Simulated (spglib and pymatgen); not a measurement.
KAu5: a form to analyse

A powder of KAu$_{5}$ is hexagonal.

Simulated powder pattern, Mo Kα, λ = 0.71073 Å (kinematic, ideal powder, no thermal factors, no anomalous dispersion; the 18 strongest lines at most, above 1 %, up to 2θ = 45°):

```tsv
2θ (°)	I/Imax (%)
8.21	79
14.24	10
16.46	24
16.88	94
18.09	34
18.80	100
19.89	19
21.83	15
24.55	16
26.43	27
28.49	14
28.71	28
30.90	17
32.03	22
34.14	34
34.54	18
37.19	9.6
39.42	16
```

**Question.** Index the lines and give the lattice centring and cell parameters.

**Answer.** Centring P, a = 5.734 Å, b = 5.734 Å, c = 4.521 Å, α = 90.00°, β = 90.00°, γ = 120.00°. Lines: 8.21° (1 0 -1 0), 14.24° (1 1 -2 0), 16.46° (2 0 -2 0), 16.88° (1 1 -2 1), 18.09° (0002), 18.80° (2 0 -2 1), 19.89° (1 0 -1 2), 21.83° (2 1 -3 0), 24.55° (2 0 -2 2), 26.43° (3 0 -3 1), 28.49° (2 1 -3 2), 28.71° (2 2 -4 0), 30.90° (1 1 -2 3), 32.03° (2 0 -2 3), 34.14° (2 2 -4 2), 34.54° (4 0 -4 1), 37.19° (3 0 -3 3), 39.42° (4 1 -5 1). The structure behind the pattern has space group P6/mmm (No. 191); the lines alone need not fix it.

Coordinates from mp-1298 of the Materials Project (computed, not measured). Worked out with spglib and pymatgen to 0.01 Å.
